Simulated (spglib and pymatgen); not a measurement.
# HoMg$_{2}$ in P6/mmm

```cif
data_HoMg2
_chemical_formula_sum 'Ho1 Mg2'
_space_group_name_H-M_alt 'P6/mmm'
_space_group_IT_number 191
_space_group_name_Hall '-P 6 2'
_cell_length_a 5.20321
_cell_length_b 5.20321
_cell_length_c 3.25480
_cell_angle_alpha 90.000
_cell_angle_beta 90.000
_cell_angle_gamma 120.000
loop_
_atom_site_label
_atom_site_type_symbol
_atom_site_symmetry_multiplicity
_atom_site_Wyckoff_symbol
_atom_site_fract_x
_atom_site_fract_y
_atom_site_fract_z
_atom_site_occupancy
Ho1 Ho 1 b 0.00000 0.00000 0.50000 1
Mg1 Mg 2 c 0.33333 0.66667 0.00000 1
```

Task: What layers does a cut along (001) meet, and what is the surface unit cell?

Result: Surface mesh 5.203 Å × 5.203 Å, angle 120.0°, area 23.45 Å². The stacking repeats (up to a lateral shift) every 3.255 Å. Layers (atoms within 0.1 Å grouped), per mesh:

| layer | height (Å) | atoms | gap to next (Å) |
|---|---|---|---|
| 1 | 0.00 | Mg2 | 1.63 |
| 2 | 1.63 | Ho | 1.63 |

The structure is the DFT-relaxed one (GGA, GGA+U or r2SCAN) of Materials Project entry mp-1184881. By spglib and pymatgen, symprec 0.01 Å.
